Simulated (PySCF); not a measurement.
These are PBE-D3(BJ)/def2-TZVP // PBE0-D3(BJ)/def2-SVP (PySCF) values and carry that method's errors. Gas-phase values, no solvent. Delta-SCF ions had no search for a lower state. Excitations are Tamm–Dancoff values on a coarser integration grid. The basis has no diffuse functions, so Rydberg states are missing or too high.

Reference species (SMILES): `F[Si]1(F)C=Cc2ccccc21` (neutral, multiplicity 1).

| Property | Value |
|---|---|
| S1 oscillator strength | 0.074 |
| vertical ionisation energy (Delta-SCF) | 8.60 eV |
| S1 excitation (TDA) | 3.94 eV |
| hole reorganisation energy (four-point) | 0.369 eV |

After one change: the S1 oscillator strength falls by 0.046; the vertical ionisation energy (Delta-SCF) decreases by 0.53 eV; the S1 excitation (TDA) drops by 0.83 eV; the hole reorganisation energy (four-point) falls by 0.018 eV.

**Question.** What was changed between the two runs? The new species is one of these.
(A) `[CH]1=Cc2cccc[c]2[AlH]1`
(B) `c1ccc2occc2c1`
(C) `B1C=Cc2ccccc21`
(D) `CB1C=Cc2ccccc21`

**Answer.** A, `[CH]1=Cc2cccc[c]2[AlH]1`
